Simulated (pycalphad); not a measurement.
CALPHAD calculation (pycalphad, COST 507 light-alloy database (1999)), 1 atm. The database dates from 1999; later assessments differ in places, in temperatures and in the compounds included.

**Question.** How does the equilibrium phase assembly of Zn-46.3Sn (at.%) change on cooling from 900 K to 300 K?

**Answer.** 
```json
[
 {"T (K)": "615.7", "phases above": "liquid", "phases below": "hcp (Zn) + liquid"},
 {"T (K)": "471.7", "phases above": "hcp (Zn) + liquid", "phases below": "bct (Sn) + hcp (Zn)"}
]
```
Changes were sought between steps of 25 K, so a narrower field can be missed.
